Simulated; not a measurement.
## Ti2P3H7NO13 (P2_13) (104 atoms): geometry optimisation

Wanted: the relaxed structure of Ti2P3H7NO13 (P2_13) (104 atoms) and its electronic structure.

Main program and level: unnamed code; Kohn-Sham DFT, revPBE+D4, PAW (set soft_2), plane waves.

Report form: the programs' logs are mostly left out.

### 1. Set-up

The cell holds 104 atoms: 8 Ti, 28 H, 12 P, 4 N and 52 O. Cell: a = 9.938 Å, b = 9.938 Å, c = 9.938 Å, α = 90.0°, β = 90.0°, γ = 90.0°. It derives from Ti2P3H7NO13 (P2_13), repeated 1×1×1. Ti2P3H7NO13, space group P2_13, structure from the Crystallography Open Database, 1 x 1 x 1 conventional cells; positions as listed.

What the set-up can't give: The main run has no spin polarisation, so moments on Ti can't form in it, and no Hubbard term.

### 2. Single point at the start

A single point comes first, to see the forces before anything moves.

Contents of input.yaml:

```yaml
crystal:
  lattice:
    - [9.9384, 0.0, 0.0]
    - [0.0, 9.9384, 0.0]
    - [0.0, 0.0, 9.9384]
  atoms:
    - { symbol: Ti, position: [0.0849, 0.0849, 0.0849] }
    - { symbol: Ti, position: [0.4151, 0.9151, 0.5849] }
    - { symbol: Ti, position: [0.9151, 0.5849, 0.4151] }
    - { symbol: Ti, position: [0.5849, 0.4151, 0.9151] }
    - { symbol: Ti, position: [0.35671, 0.35671, 0.35671] }
    - { symbol: Ti, position: [0.14329, 0.64329, 0.85671] }
    - { symbol: Ti, position: [0.64329, 0.85671, 0.14329] }
    - { symbol: Ti, position: [0.85671, 0.14329, 0.64329] }
    - { symbol: H, position: [0.962, 0.427, 0.152] }
    - { symbol: H, position: [0.538, 0.573, 0.652] }
    - { symbol: H, position: [0.038, 0.927, 0.348] }
    - { symbol: H, position: [0.462, 0.073, 0.848] }
    - { symbol: H, position: [0.152, 0.962, 0.427] }
    - { symbol: H, position: [0.652, 0.538, 0.573] }
    - { symbol: H, position: [0.348, 0.038, 0.927] }
    - { symbol: H, position: [0.848, 0.462, 0.073] }
    - { symbol: H, position: [0.427, 0.152, 0.962] }
    - { symbol: H, position: [0.573, 0.652, 0.538] }
    - { symbol: H, position: [0.927, 0.348, 0.038] }
    - { symbol: H, position: [0.073, 0.848, 0.462] }
    - { symbol: H, position: [0.976, 0.476, 0.024] }
    - { symbol: H, position: [0.524, 0.524, 0.524] }
    - { symbol: H, position: [0.024, 0.976, 0.476] }
    - { symbol: H, position: [0.476, 0.024, 0.976] }
    - { symbol: H, position: [0.219, 0.234, 0.645] }
    - { symbol: H, position: [0.281, 0.766, 0.145] }
    - { symbol: H, position: [0.781, 0.734, 0.855] }
    - { symbol: H, position: [0.719, 0.266, 0.355] }
    - { symbol: H, position: [0.645, 0.219, 0.234] }
    - { symbol: H, position: [0.145, 0.281, 0.766] }
    - { symbol: H, position: [0.855, 0.781, 0.734] }
    - { symbol: H, position: [0.355, 0.719, 0.266] }
    - { symbol: H, position: [0.234, 0.645, 0.219] }
    - { symbol: H, position: [0.766, 0.145, 0.281] }
    - { symbol: H, position: [0.734, 0.855, 0.781] }
    - { symbol: H, position: [0.266, 0.355, 0.719] }
    - { symbol: P, position: [0.04433, 0.2661, 0.37696] }
    - { symbol: P, position: [0.45567, 0.7339, 0.87696] }
    - { symbol: P, position: [0.95567, 0.7661, 0.12304] }
    - { symbol: P, position: [0.54433, 0.2339, 0.62304] }
    - { symbol: P, position: [0.37696, 0.04433, 0.2661] }
    - { symbol: P, position: [0.87696, 0.45567, 0.7339] }
    - { symbol: P, position: [0.12304, 0.95567, 0.7661] }
    - { symbol: P, position: [0.62304, 0.54433, 0.2339] }
    - { symbol: P, position: [0.2661, 0.37696, 0.04433] }
    - { symbol: P, position: [0.7339, 0.87696, 0.45567] }
    - { symbol: P, position: [0.7661, 0.12304, 0.95567] }
    - { symbol: P, position: [0.2339, 0.62304, 0.54433] }
    - { symbol: "N", position: [0.9267, 0.4267, 0.0733] }
    - { symbol: "N", position: [0.5733, 0.5733, 0.5733] }
    - { symbol: "N", position: [0.0733, 0.9267, 0.4267] }
    - { symbol: "N", position: [0.4267, 0.0733, 0.9267] }
    - { symbol: O, position: [0.0192, 0.1803, 0.2525] }
    - { symbol: O, position: [0.4808, 0.8197, 0.7525] }
    - { symbol: O, position: [0.9808, 0.6803, 0.2475] }
    - { symbol: O, position: [0.5192, 0.3197, 0.7475] }
    - { symbol: O, position: [0.2525, 0.0192, 0.1803] }
    - { symbol: O, position: [0.7525, 0.4808, 0.8197] }
    - { symbol: O, position: [0.2475, 0.9808, 0.6803] }
    - { symbol: O, position: [0.7475, 0.5192, 0.3197] }
    - { symbol: O, position: [0.1803, 0.2525, 0.0192] }
    - { symbol: O, position: [0.8197, 0.7525, 0.4808] }
    - { symbol: O, position: [0.6803, 0.2475, 0.9808] }
    - { symbol: O, position: [0.3197, 0.7475, 0.5192] }
    - { symbol: O, position: [0.1946, 0.262, 0.4174] }
    - { symbol: O, position: [0.3054, 0.738, 0.9174] }
    - { symbol: O, position: [0.8054, 0.762, 0.0826] }
    - { symbol: O, position: [0.6946, 0.238, 0.5826] }
    - { symbol: O, position: [0.4174, 0.1946, 0.262] }
    - { symbol: O, position: [0.9174, 0.3054, 0.738] }
    - { symbol: O, position: [0.0826, 0.8054, 0.762] }
    - { symbol: O, position: [0.5826, 0.6946, 0.238] }
    - { symbol: O, position: [0.262, 0.4174, 0.1946] }
    - { symbol: O, position: [0.738, 0.9174, 0.3054] }
    - { symbol: O, position: [0.762, 0.0826, 0.8054] }
    - { symbol: O, position: [0.238, 0.5826, 0.6946] }
    - { symbol: O, position: [0.9979, 0.4103, 0.352] }
    - { symbol: O, position: [0.5021, 0.5897, 0.852] }
    [... 20 atom lines left out ...]
    - { symbol: O, position: [0.7042, 0.006, 0.0365] }
    - { symbol: O, position: [0.2958, 0.506, 0.4635] }
    - { symbol: O, position: [0.2143, 0.2857, 0.7143] }
    - { symbol: O, position: [0.2857, 0.7143, 0.2143] }
    - { symbol: O, position: [0.7857, 0.7857, 0.7857] }
    - { symbol: O, position: [0.7143, 0.2143, 0.2857] }
kpoints:
  mp_grid: { grid: [2, 2, 2] }
hamiltonian:
  xc: revpbe
  dispersion: d4
scf:
  occupations: { method: fermi_dirac, width: 0.05 }
output:
  forces: true
```

Run with:

```sh
$ dft run input.yaml --threads 4 --pin off --max-ram 8192MiB --backend cpu --events-out ev --progress --plain --runs-dir out
```

Run time: 40 s. Hardware: 4 threads of Arm Neoverse V2, shared host; peak memory 6.1 GiB; 2.6 min of CPU time.

Numbers from this run:

```
free energy            : -60745.0388 eV
free energy per atom   : -584.0869 eV/atom
SCF cycles             : 13
r.m.s. force component : 3.107 eV/Å
longest force          : 12.34 eV/Å
Fermi energy           : 7.9 eV
```

The r.m.s. force component of 3.1 eV/Å sets the starting point.

Neighbours are counted within 1.21 Å (O-H), 1.93 Å (O-P), 2.64 Å (O-Ti), 1.27 Å (H-N).

Length of the force by element and coordination:

```csv
element,coordination,atoms,mean length of the force (eV/Å),spread,least,most
H,all,28,10.1,1.72,8.15,12.3
N,all,4,1.03,0,1.03,1.03
O,all,52,0.927,0.511,0.421,2.34
O,2,48,0.809,0.320,0.421,1.20
O,3,4,2.34,0,2.34,2.34
P,all,12,0.918,0,0.918,0.918
Ti,all,8,0.254,0.0092,0.245,0.263
```

### 3. Relaxation

With the cell held, the atoms are moved downhill towards a nearby minimum.

input.yaml: that of step 2 with these lines changed.

```diff
@@ -16 +16,4 @@
   forces: true
+relax:
+  f_tol: 0.05
+  max_steps: 76
```

Wall time 5.2 min (4 threads); peak memory 6.2 GiB; 20 min of CPU time.

Relaxation path:

| step | energy less that of the first step (eV) | largest force component (eV/Å) |
| --- | --- | --- |
| 1 | 0.0000 | 10.4860 |
| 2 | -18.7581 | 2.0700 |
| 3 | -21.2264 | 0.4169 |
| 4 | -22.2863 | 0.4201 |
| 5 | -22.8882 | 0.1949 |
| 6 | -22.8927 | 0.1937 |
| 7 | -22.9817 | 0.2370 |
| 8 | -22.9948 | 0.3627 |
| 9 | -23.0232 | 0.0547 |
| 10 | -23.0232 | 0.0547 |
| 11 | -23.0251 | 0.0310 |

Forces are held to the 12 operations that the run works with; a distortion that breaks them can't arise in this run.

The atoms that moved most (Å):

```
atom      dx      dy      dz  length
 H28  -0.278  -0.533   0.593   0.844
 H27   0.278   0.533   0.593   0.844
 H31   0.593   0.278   0.533   0.844
 H32   0.593  -0.278  -0.533   0.844
 H35   0.533   0.593   0.278   0.844
 H36  -0.533   0.593  -0.278   0.844
 H29  -0.593  -0.278   0.533   0.844
 H25  -0.278   0.533  -0.593   0.844
```

The relaxation changed the energy by -221 meV/atom, and atoms moved by 0.33 Å r.m.s., 0.84 Å at most.

### 4. Local order after relaxation

Density 2.83 g/cm³, 9.439 Å³ an atom.

g(r), total and by pair (bins of 0.2 Å):

```
r (Å)  total   O-O   O-H    O-P   O-Ti   O-N    H-H
 1.00   1.93  0.00  3.06   0.00   0.00  0.00   0.00
 1.20   0.00  0.00  0.00   0.00   0.00  0.00   0.00
 1.40   0.00  0.00  0.00   0.00   0.00  0.00   0.00
 1.60   2.72  0.00  1.22  12.70   0.00  0.00  12.80
 1.80   0.26  0.00  0.96   0.00   0.00  0.00   0.00
 2.00   0.89  0.00  0.00   0.00  11.55  0.00   0.00
 2.20   0.17  0.00  0.62   0.00   0.00  0.00   0.00
 2.40   0.14  0.56  0.00   0.00   0.00  0.00   0.00
 2.60   1.55  3.71  1.40   0.00   0.00  0.00   0.00
 2.80   1.25  2.64  1.27   0.00   0.00  2.73   0.00
 3.00   0.86  0.77  1.05   0.00   0.00  4.76   0.00
 3.20   1.08  1.01  2.15   0.70   0.00  2.17   0.00
 3.40   1.05  0.59  1.15   0.64   0.00  0.00   0.00
 3.60   0.87  0.00  0.24   2.27   0.88  1.81   1.82
 3.80   1.17  0.23  1.81   1.55   2.31  0.00   0.00
 4.00   1.25  1.96  1.23   2.32   0.73  0.00   0.76
 4.20   1.10  0.40  1.29   1.31   2.54  0.43   0.67
 4.40   1.21  1.26  0.83   0.80   2.92  0.00   0.61
 4.60   0.80  0.81  0.76   0.36   0.17  2.08   1.72
 4.80   0.68  1.19  0.56   0.66   0.51  0.99   0.51
 5.00   0.97  1.23  1.16   0.59   0.00  1.80   1.44
 5.20   1.19  1.93  0.87   1.10   0.43  2.52   1.32
 5.40   0.78  0.48  1.00   1.05   0.00  0.80   1.66
 5.60   1.13  0.99  1.12   1.44   1.08  0.00   1.50
 5.80   1.08  0.82  1.35   0.45   1.35  1.33   1.41
 6.00   0.72  0.68  0.80   0.84   1.56  0.00   0.33
 6.20   1.02  0.99  0.76   1.17   1.46  1.15   0.92
 6.40   1.08  1.11  0.94   1.66   1.10  0.00   1.17
```

[end of part 1 of 2]

[Logs are printed without paths, hosts, clocks, repeated set-up lines and the standing remarks that a program may print on its own settings, such as how far it seeks lower states.]

[Hosts, paths, dates, database ids (printed as entryN), source tags and the programs' standing remarks are cut or masked in the printed files.]
